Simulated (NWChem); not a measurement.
CH₄S₂Se; SMILES CS[Se]S

```xyz
8

Se     0.7474    -0.3876    -0.1433
S     -0.9426    -1.8055     0.0836
H     -0.7162    -2.1427     1.3753
S     -0.0093     1.5229     0.6186
C     -0.9832     2.1556    -0.7721
H     -0.3647     2.2804    -1.6710
H     -1.3665     3.1372    -0.4536
H     -1.8327     1.4903    -0.9803
```
Atoms are numbered in this order, from 1.

Computed with NWChem. Geometry: optimised at PBE0/def2-SVP. Ions are spin-unrestricted doublets at the neutral geometry; other ion states weren't tried.

For level PBE/def2-SVP:

```yaml
vertical ionisation energy, ΔSCF (eV): 8.57
"−ε(HOMO) (eV)": 5.63
```

Task: How do the values read with level CAM-B3LYP/def2-SVP instead?

Result: 
| Property | Result |
|---|---|
| vertical ionisation energy, ΔSCF (eV) | 9.01 |
| −ε(HOMO) (eV) | 8.09 |
